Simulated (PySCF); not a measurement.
Zn(Cl)(GeH3) (ClGeH3Zn), SMILES [Cl][Zn][GeH3]. Atoms are numbered in the order given.

```xyz
6

Zn     0.0000     0.0000    -0.5974
Cl     0.0000     0.0000    -2.7301
Ge     0.0000     0.0000     1.7900
H      1.2465     0.7197     2.3506
H     -1.2465     0.7197     2.3506
H      0.0000    -1.4394     2.3506
```

Geometry: B3LYP-D3(BJ)/def2-SVP. The structure was generated by enumeration; whether it is a known compound was not checked.

Calculation: PySCF 2.14.0 with TDA-PBE/def2-SVPD.

Vertical excitations; the highest root listed may be one member of a degenerate set.  State labels are in the subgroup Cs.

Task: Give excitation energies, oscillator strengths and character. (Estimate from the structure and the level; the computed values follow.)

Result: 
| state | symmetry | energy (eV) | λ (nm) | f | main pairs |
|---|---|---|---|---|---|
| S1 | A" | 5.68 | 218 | 0.005 | HOMO−1→LUMO (degenerate set) |
| S2 | A' | 5.68 | 218 | 0.005 | HOMO−2→LUMO (degenerate set) |
| S3 | A" | 5.72 | 217 | 0.000 | HOMO−1→LUMO+1 50 %, HOMO−2→LUMO+2 50 % |
| S4 | A" | 5.76 | 215 | 0.000 | HOMO−2→LUMO+2, HOMO−1→LUMO+1 (degenerate set) |
| S5 | A' | 5.76 | 215 | 0.000 | HOMO−2→LUMO+1, HOMO−1→LUMO+2 (degenerate set) |
| S6 | A' | 5.94 | 209 | 0.097 | HOMO→LUMO 47 %, HOMO−1→LUMO+2 23 %, HOMO−2→LUMO+1 23 % |
| S7 | A" | 5.96 | 208 | 0.057 | HOMO→LUMO+2 (degenerate set) |
| S8 | A' | 5.96 | 208 | 0.057 | HOMO→LUMO+1 (degenerate set) |
| S9 | A' | 6.51 | 190 | 0.582 | HOMO→LUMO 34 %, HOMO−1→LUMO+2 20 %, HOMO−2→LUMO+1 20 %, HOMO→LUMO+3 9 % |
| S10 | A" | 6.84 | 181 | 0.014 | HOMO−3→LUMO 77 % |
| T1 | A' | 5.09 | 243 | 0 | HOMO→LUMO 99 % |
| T2 | A" | 5.15 | 241 | 0 | HOMO→LUMO+2 (degenerate set) |
| T3 | A' | 5.15 | 241 | 0 | HOMO→LUMO+1 (degenerate set) |
| T4 | A" | 5.44 | 228 | 0 | HOMO−1→LUMO 99 % |
Triplets are in the Tamm–Dancoff approximation.
